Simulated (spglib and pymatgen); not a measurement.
The cell below is in an arbitrary setting: basis, origin, orientation and order of atoms are not standard.

```
KBaLiZnF6
1.0
   -3.69483    -0.75070     4.41640
   -0.61343     4.54825    -3.55767
   -0.77343     0.95855    -8.11928
Ba F K Li Zn
1 6 1 1 1
Direct
  0.23836   0.44304   0.56672
  0.73836   0.44248   0.06700
  0.23892   0.94304   0.06700
  0.73836   0.44360   0.56644
  0.73836   0.94304   0.06700
  0.73836   0.94304   0.56644
  0.23780   0.94304   0.56644
  0.23836   0.44304   0.06672
  0.73836   0.94304   0.81672
  0.73836   0.94304   0.31672
```

Problem. What is the symmetry of this crystal? Give space group, standard cell and sites.

Solution. Cubic, point group -43m, Pearson symbol cF40; the primitive cell holds 10 atoms. Sites, in one of the equivalent choices of origin:

Space group F-43m (No. 216); a = 8.2122 Å, b = 8.2122 Å, c = 8.2122 Å, α = 90.00°, β = 90.00°, γ = 90.00°

| atom | site | symmetry | x | y | z |
|---|---|---|---|---|---|
| K | 4a | -43m | 0.0000 | 0.0000 | 0.0000 |
| Ba | 4b | -43m | 0.5000 | 0.5000 | 0.5000 |
| Li | 4d | -43m | 0.7500 | 0.7500 | 0.7500 |
| Zn | 4c | -43m | 0.2500 | 0.2500 | 0.2500 |
| F | 24g | 2.mm | 0.0003 | 0.2500 | 0.2500 |

Coordinates from mp-1223441 of the Materials Project (computed, not measured). Worked out with spglib and pymatgen to 0.01 Å.
